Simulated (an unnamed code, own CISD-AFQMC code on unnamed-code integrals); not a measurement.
C2H2O, SMILES `C1=CO1` (charge 0, multiplicity 1).

Cartesian coordinates (Å):
```xyz
5

C      0.6265    -0.1015     0.1114
C     -0.6298    -0.1350     0.1951
O      0.0145     1.0425     0.8588
H      1.6364    -0.3593    -0.1291
H     -1.6476    -0.4467     0.0895
```
Charge 0, multiplicity 1.

Frozen-core correlation energies in cc-pVTZ at a geometry from B3LYP-D3(BJ)/def2-TZVP, on an HF energy of -151.64331 Ha (<S^2> = 0.00, restricted and unstable towards unrestricted orbitals). Wave-function levels are from the unnamed code, the walk from an own CISD-AFQMC code on the unnamed code integrals (time step 0.005/Ha, trial state from CCSD amplitudes, largest double 0.09).

```json
[
 {"level": "MP2", "correlation energy (mHa)": "-551.8"},
 {"level": "CCSD", "correlation energy (mHa)": "-560.9"},
 {"level": "CCSD(T)", "correlation energy (mHa)": "-588.6"}
]
```

**Question.** What correlation energy does phaseless AFQMC give, and where does it lie among these levels?

**Answer.** -590.4 ± 0.4 mHa (one standard error). AFQMC minus each level: MP2 -38.6 mHa, CCSD -29.5 mHa, CCSD(T) -1.8 mHa.
